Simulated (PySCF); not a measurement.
Gas-phase reaction: 2 Cd + 3 C2H4 → 2 Cd(CH3)2 + 2 C

Computed with PySCF and rigid-rotor harmonic-oscillator thermochemistry at 1 bar. † marks an energy on the PBE0/def2-TZVP geometry and frequencies. CCSD(T) freezes the core. Open shells (unrestricted): C (multiplicity 3, electronic degeneracy 9); the rest are closed-shell singlets. Spin-orbit splitting is ignored; it lowers the true energy and changes the entropy of C. Cd: scalar-relativistic def2 core potential, no spin-orbit coupling. Methyl groups turn as free rotors in Cd(CH3)2. CCSD(T) isn't extrapolated to the basis-set limit; its ΔH°(298 K) is 1239.6 kJ in def2-SVP and 1224.7 kJ in def2-TZVPP. The harmonic model lacks anharmonicity and excited electronic states, which grow with temperature; levels with a mode under 35 cm⁻¹ are left out.

ΔH° and ΔS° at 298 K: CCSD(T)/def2-SVP† 1240 kJ, -72 J/K; CCSD(T)/def2-TZVPP† 1225 kJ, -72 J/K; HF/def2-TZVP† 1023 kJ, -72 J/K; M06-2X/def2-TZVP† 1300 kJ, -72 J/K.

Question: With the heat capacities included, give log10 K (1 bar) at 600, 1000, 1400, 1600, 1800 K from CCSD(T)/def2-SVP†, CCSD(T)/def2-TZVPP†, HF/def2-TZVP†, M06-2X/def2-TZVP†.

Answer: 
| T (K) | CCSD(T)/def2-SVP† | CCSD(T)/def2-TZVPP† | HF/def2-TZVP† | M06-2X/def2-TZVP† |
|---|---|---|---|---|
| 600 | -111.3 | -110.0 | -92.4 | -116.5 |
| 1000 | -67.6 | -66.8 | -56.3 | -70.7 |
| 1400 | -48.7 | -48.2 | -40.7 | -51.0 |
| 1600 | -42.8 | -42.3 | -35.7 | -44.8 |
| 1800 | -38.2 | -37.8 | -31.9 | -39.9 |
